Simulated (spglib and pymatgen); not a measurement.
Space group P-3m1 (No. 164); a = b = 5.979 Å, c = 7.907 Å, α = β = 90.00°, γ = 120.00°

```json
[
 {"atom": "Rb", "site": "1b", "symmetry": "-3m.", "x": "0.0000", "y": "0.0000", "z": "0.5000"},
 {"atom": "In", "site": "1a", "symmetry": "-3m.", "x": "0.0000", "y": "0.0000", "z": "0.0000"},
 {"atom": "W", "site": "2d", "symmetry": "3m.", "x": "0.3333", "y": "0.6667", "z": "0.2357"},
 {"atom": "O", "site": "6i", "symmetry": ".m.", "x": "0.1654", "y": "0.3308", "z": "0.1654"},
 {"atom": "O", "site": "2d", "symmetry": "3m.", "x": "0.3333", "y": "0.6667", "z": "0.4603"}
]
```

Task: List the spots of the zero-order Laue zone for the beam along [110].

Result: one of each Friedel pair, out to 0.51 1/Å (kinematic intensities, thin crystal, no double diffraction; above 0.5 % of the strongest):

```tsv
hkl	g (1/Å)	d (Å)	I (%)
001	0.126	7.907	3.5
1 -1 0	0.193	5.178	6.6
1 -1 1	0.231	4.332	100
1 -1 -1	0.231	4.332	56
002	0.253	3.953	7.4
1 -1 2	0.318	3.142	88
1 -1 -2	0.318	3.142	39
003	0.379	2.636	37
2 -2 0	0.386	2.589	1.1
2 -2 1	0.406	2.460	8.0
2 -2 -1	0.406	2.460	6.2
1 -1 3	0.426	2.349	9.5
1 -1 -3	0.426	2.349	26
2 -2 2	0.462	2.166	86
2 -2 -2	0.462	2.166	23
004	0.506	1.977	53
```

Structure: Materials Project mp-504667, relaxed with DFT. By spglib and pymatgen, symprec 0.01 Å.
